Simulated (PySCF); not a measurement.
Gas-phase reaction: CSe2 + 5 C3H6 (cyclic) ⇌ 2 Se(CH3)2 + 3 C4H6 (butadiene)

Energies from PySCF, thermal terms from the rigid-rotor harmonic-oscillator model, ideal gas at 1 bar. † marks an energy on the PBE0/def2-TZVP geometry and frequencies; other levels use their own. MP2 and CCSD(T) freeze the core. 6-31G* has spherical d functions here. All species are closed-shell singlets. B3LYP is the form with VWN-RPA correlation. Se: all electrons, no relativistic terms. MP2 isn't extrapolated to the basis-set limit; its ΔH°(298 K) is -29.8 kJ in def2-SVP and -94.5 kJ in def2-TZVPP. CCSD(T) isn't extrapolated to the basis-set limit; its ΔH°(298 K) is -111.7 kJ in def2-SVP and -171.7 kJ in def2-TZVPP. The harmonic model lacks anharmonicity and excited electronic states, which grow with temperature; levels with a mode under 35 cm⁻¹ are left out. Internal rotation in Se(CH3)2, C4H6 (butadiene) is treated as a harmonic vibration of one conformer, which makes the entropy rough.

| level | ΔE electronic, kJ | ΔH°(298 K), kJ | ΔS°(298 K), J/K | ΔG°(800 K), kJ |
|---|---|---|---|---|
| B3LYP/6-31G* | -135 | -147 | -16 | -146 |
| CCSD(T)/def2-TZVPP† | -157 | -172 | -17 | -170 |
| HF/6-31G* | -179 | -191 | -20 | -187 |
| MP2/def2-SVP† | -16 | -30 | -17 | -28 |
| MP2/def2-TZVPP† | -80 | -94 | -17 | -93 |
| PBE/def2-SVP | -66 | -77 | -17 | -75 |
| PBE/def2-TZVP† | -98 | -113 | -17 | -111 |
| PBE0/def2-SVP† | -44 | -59 | -17 | -57 |
| r2SCAN/def2-TZVP† | -110 | -125 | -17 | -123 |
| LDA/def2-TZVP† | -54 | -69 | -17 | -67 |
| ωB97M-V/def2-TZVP† | -139 | -153 | -17 | -151 |
ΔH° is lowest at HF/6-31G* and highest at MP2/def2-SVP†. No reference value is set beside these.
